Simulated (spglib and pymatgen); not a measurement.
```cif
data_Ge2Sb2Ti2
_chemical_formula_sum 'Ti2 Ge2 Sb2'
_space_group_name_H-M_alt 'P4/nmm :1'
_space_group_IT_number 129
_space_group_name_Hall 'P 4ab 2ab -1ab'
_cell_length_a 3.69986
_cell_length_b 3.69986
_cell_length_c 8.25511
_cell_angle_alpha 90.000
_cell_angle_beta 90.000
_cell_angle_gamma 90.000
loop_
_space_group_symop_operation_xyz
  'x, y, z'
  '-y+1/2, x+1/2, z'
  '-x, -y, z'
  'y+1/2, -x+1/2, z'
  'x+1/2, -y+1/2, -z'
  '-y, -x, -z'
  '-x+1/2, y+1/2, -z'
  'y, x, -z'
  '-x+1/2, -y+1/2, -z'
  'y, -x, -z'
  'x+1/2, y+1/2, -z'
  '-y, x, -z'
  '-x, y, z'
  'y+1/2, x+1/2, z'
  'x, -y, z'
  '-y+1/2, -x+1/2, z'
loop_
_atom_site_label
_atom_site_type_symbol
_atom_site_symmetry_multiplicity
_atom_site_Wyckoff_symbol
_atom_site_fract_x
_atom_site_fract_y
_atom_site_fract_z
_atom_site_occupancy
Ti1 Ti 2 c 0.50000 0.00000 0.24715 1
Ge1 Ge 2 a 0.00000 0.00000 0.00000 1
Sb1 Sb 2 c 0.00000 0.50000 0.38354 1
```

Question: Decompose the zone-centre vibrations into irreducible representations and say which are IR or Raman active.

Answer: Point group 4/mmm, 6 atoms in the primitive cell, 18 modes. Γ = 2A1g + B1g + 3Eg + 3A2u + 3Eu. Acoustic: A2u + Eu. IR active: 2A2u + 2Eu. Raman active: 2A1g + B1g + 3Eg. Silent: none. (Labels as in phonopy's character tables, standard setting.)

Question: State what symmetry allows for the dielectric, piezoelectric and elastic tensors.

Answer: 
* **Point group**: 4/mmm
* **Centre of inversion**: yes
* **Chiral (Sohncke) group**: no
* **Spontaneous polarisation**: forbidden
* **Dielectric tensor**: 2 independent; non-zero ε11, ε22, ε33
* **Piezoelectric tensor**: all zero
* **Elastic tensor**: 6 independent; non-zero C11, C12, C13, C22, C23, C33, C44, C55, C66

(Cartesian frame: a along x, b in the xy plane; Voigt indices.)

Coordinates from mp-1076973 of the Materials Project (computed, not measured). By spglib and pymatgen, symprec 0.01 Å.
